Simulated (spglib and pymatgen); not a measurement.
# KSrVO4 in P2₁2₁2₁

Space group P2₁2₁2₁ (No. 19); a = 5.931 Å, b = 7.556 Å, c = 10.098 Å, α = β = γ = 90.00°

```tsv
atom	site	symmetry	x	y	z
K	4a	1	0.0155	0.9091	0.0772
Sr	4a	1	0.4808	0.2501	0.1992
V	4a	1	0.0147	0.4747	0.0837
O	4a	1	0.4938	0.4299	0.4258
O	4a	1	0.2448	0.5555	0.1726
O	4a	1	0.0646	0.2512	0.0621
O	4a	1	0.2377	0.0167	0.3312
```

Problem. Expand the sites to the full conventional cell.

Solution. 28 atoms, in fractional coordinates:

| atom | x | y | z |
|---|---|---|---|
| K | 0.0155 | 0.9091 | 0.0772 |
| K | 0.4845 | 0.0909 | 0.5772 |
| K | 0.5155 | 0.5909 | 0.9228 |
| K | 0.9845 | 0.4091 | 0.4228 |
| Sr | 0.0192 | 0.7499 | 0.6992 |
| Sr | 0.4808 | 0.2501 | 0.1992 |
| Sr | 0.5192 | 0.7501 | 0.3008 |
| Sr | 0.9808 | 0.2499 | 0.8008 |
| V | 0.0147 | 0.4747 | 0.0837 |
| V | 0.4853 | 0.5253 | 0.5837 |
| V | 0.5147 | 0.0253 | 0.9163 |
| V | 0.9853 | 0.9747 | 0.4163 |
| O | 0.0062 | 0.5701 | 0.9258 |
| O | 0.4938 | 0.4299 | 0.4258 |
| O | 0.5062 | 0.9299 | 0.0742 |
| O | 0.9938 | 0.0701 | 0.5742 |
| O | 0.2448 | 0.5555 | 0.1726 |
| O | 0.2552 | 0.4445 | 0.6726 |
| O | 0.7448 | 0.9445 | 0.8274 |
| O | 0.7552 | 0.0555 | 0.3274 |
| O | 0.0646 | 0.2512 | 0.0621 |
| O | 0.4354 | 0.7488 | 0.5621 |
| O | 0.5646 | 0.2488 | 0.9379 |
| O | 0.9354 | 0.7512 | 0.4379 |
| O | 0.2377 | 0.0167 | 0.3312 |
| O | 0.2623 | 0.9833 | 0.8312 |
| O | 0.7377 | 0.4833 | 0.6688 |
| O | 0.7623 | 0.5167 | 0.1688 |

The structure is the DFT-relaxed one (GGA, GGA+U or r2SCAN) of Materials Project entry mp-556966. (spglib and pymatgen; tolerance 0.01 Å.)
